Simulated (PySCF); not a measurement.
Gas-phase reaction: WF6 + NH2 ⇌ WF4NH + F2 + H

Computed with PySCF and rigid-rotor harmonic-oscillator thermochemistry at 1 bar. † marks an energy on the PBE0/def2-TZVP geometry and frequencies; other levels use their own. MP2 and CCSD(T) freeze the core. Open shells (unrestricted): NH2 (multiplicity 2), H (multiplicity 2); the rest are closed-shell singlets. B3LYP is the form with VWN-RPA correlation. W: scalar-relativistic def2 core potential, no spin-orbit coupling. WF4NH: computed as isolated molecules; such fragments, hydroxides, amides, oligomers or adducts are transient or little studied in the gas. MP2 isn't extrapolated to the basis-set limit; its ΔH°(298 K) is 591.7 kJ in def2-SVP and 605.2 kJ in def2-TZVPP. CCSD(T) isn't extrapolated to the basis-set limit. The harmonic model lacks anharmonicity and excited electronic states, which grow with temperature; levels with a mode under 35 cm⁻¹ are left out. Soft modes under 120 cm⁻¹ make the harmonic entropy rough for WF4NH. Warning, large T1 diagnostic: WF6 (CCSD(T)/def2-SVP†).

```json
[
 {"level": "B3LYP/def2-TZVP†", "ΔE electronic, kJ": "668", "ΔH°(298 K), kJ": "650", "ΔS°(298 K), J/K": "116", "ΔG°(2500 K), kJ": "335"},
 {"level": "CCSD(T)/def2-SVP†", "ΔE electronic, kJ": "628", "ΔH°(298 K), kJ": "610", "ΔS°(298 K), J/K": "116", "ΔG°(2500 K), kJ": "295"},
 {"level": "M06-2X/def2-TZVP†", "ΔE electronic, kJ": "647", "ΔH°(298 K), kJ": "629", "ΔS°(298 K), J/K": "116", "ΔG°(2500 K), kJ": "314"},
 {"level": "MP2/def2-TZVPP†", "ΔE electronic, kJ": "623", "ΔH°(298 K), kJ": "605", "ΔS°(298 K), J/K": "116", "ΔG°(2500 K), kJ": "290"},
 {"level": "PBE/def2-TZVP†", "ΔE electronic, kJ": "637", "ΔH°(298 K), kJ": "619", "ΔS°(298 K), J/K": "116", "ΔG°(2500 K), kJ": "304"},
 {"level": "PBE0/def2-QZVP†", "ΔE electronic, kJ": "670", "ΔH°(298 K), kJ": "652", "ΔS°(298 K), J/K": "116", "ΔG°(2500 K), kJ": "337"},
 {"level": "PBE0/def2-SVP†", "ΔE electronic, kJ": "649", "ΔH°(298 K), kJ": "632", "ΔS°(298 K), J/K": "116", "ΔG°(2500 K), kJ": "316"},
 {"level": "PBE0/def2-TZVP", "ΔE electronic, kJ": "658", "ΔH°(298 K), kJ": "640", "ΔS°(298 K), J/K": "116", "ΔG°(2500 K), kJ": "325"},
 {"level": "LDA/def2-TZVP†", "ΔE electronic, kJ": "665", "ΔH°(298 K), kJ": "647", "ΔS°(298 K), J/K": "116", "ΔG°(2500 K), kJ": "332"}
]
```
ΔH° is lowest at MP2/def2-TZVPP† and highest at PBE0/def2-QZVP†. No reference value is set beside these.
